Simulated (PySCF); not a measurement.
Gas-phase reaction: C3H8 + CH4 = 4 CH3

Computed with PySCF (xtb for GFN2) and rigid-rotor harmonic-oscillator thermochemistry at 1 bar. The comparison is the NASA 1993 polynomial table, which mixes measured and estimated data. † marks an energy on the PBE0/def2-TZVP geometry and frequencies; other levels use their own. 6-31G* has spherical d functions here. Open shells (unrestricted): CH3 (multiplicity 2); the rest are closed-shell singlets. GFN2 has no spin-polarisation term. B3LYP is the form with VWN-RPA correlation.

Levels: a) B3LYP/def2-TZVP†; b) PBE0/def2-QZVP†; c) ωB97M-V/def2-TZVP†; d) GFN2-xTB; e) HF/6-31G*.

Question: Order the levels by the distance of their ΔH°(298 K) from the table for this reaction, closest first.

Answer: c (+6 kJ), b (-22 kJ), a (-52 kJ), e (-252 kJ), d (+285 kJ)

The table gives 767 kJ. The order holds for this reaction alone, and for the 1993 entries, some of which have been revised since.
